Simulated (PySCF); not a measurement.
Gas-phase reaction: AlH₃.NH₃ + 2 Cl → AlCl₂NH₂ + 4 H

Computed with PySCF (xtb for GFN2) and rigid-rotor harmonic-oscillator thermochemistry at 1 bar. † marks an energy on the PBE0/def2-TZVP geometry and frequencies; other levels use their own. 6-31G* has spherical d functions here. Open shells (unrestricted): Cl (multiplicity 2), H (multiplicity 2); the rest are closed-shell singlets. GFN2 has no spin-polarisation term. Spin-orbit splitting is ignored; it lowers the true energy and changes the entropy of Cl. B3LYP is the form with VWN-RPA correlation. Adducts (AlH₃.NH₃) have no counterpoise correction, and HF, PBE, BLYP, B3LYP and PBE0 lack dispersion. AlH₃.NH₃, AlCl₂NH₂: computed as isolated molecules; such fragments, hydroxides, amides, oligomers or adducts are transient or little studied in the gas.

LDA/def2-TZVP† gives ΔH°(298 K) = 144 kJ.

### Question
What do ωB97X-V/def2-TZVP†, GFN2-xTB, B3LYP/6-31G* give?

### Answer
ωB97X-V/def2-TZVP†: 165 kJ; GFN2-xTB: 417 kJ; B3LYP/6-31G*: 234 kJ. For scale, ΔH°(298 K) is 144 kJ at this level, 158 kJ at ωB97M-V/def2-TZVP†, and runs from 93 to 417 kJ over the 20 levels computed.
